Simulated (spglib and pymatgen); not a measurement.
Rb$_{2}$CuBr$_{3}$: one structure

```
Rb2CuBr3
1.0
   13.15368     0.00000     0.00000
    0.00000     4.41226     0.00000
    0.00000     0.00000    13.64784
Rb Cu Br
8 4 12
Direct
  0.98677   0.75000   0.17514
  0.01323   0.25000   0.82486
  0.51323   0.25000   0.67514
  0.48677   0.75000   0.32486
  0.82562   0.75000   0.52416
  0.17438   0.25000   0.47584
  0.67438   0.25000   0.02416
  0.32562   0.75000   0.97584
  0.75661   0.25000   0.30938
  0.24339   0.75000   0.69062
  0.74339   0.75000   0.80938
  0.25661   0.25000   0.19062
  0.22654   0.75000   0.27929
  0.77346   0.25000   0.72071
  0.27346   0.25000   0.77929
  0.72654   0.75000   0.22071
  0.43519   0.25000   0.13841
  0.56481   0.75000   0.86159
  0.06481   0.75000   0.63841
  0.93519   0.25000   0.36159
  0.36194   0.75000   0.55153
  0.63806   0.25000   0.44847
  0.13806   0.25000   0.05153
  0.86194   0.75000   0.94847
```

**Question.** Give the reciprocal lattice vectors (with 2π) and the volume of the Brillouin zone.

**Answer.** rows in 1/Å:
```
0.4777  0.0000  0.0000
0.0000  1.4240  0.0000
0.0000  0.0000  0.4604
```

Zone volume 0.3132 Å⁻³.

**Question.** How many irreducible k-points remain of a Γ-centred 4×10×4 mesh, with time reversal?

**Answer.** 54 of 160.

The structure is the DFT-relaxed one (GGA, GGA+U or r2SCAN) of Materials Project entry mp-569531. (spglib and pymatgen; tolerance 0.01 Å.)
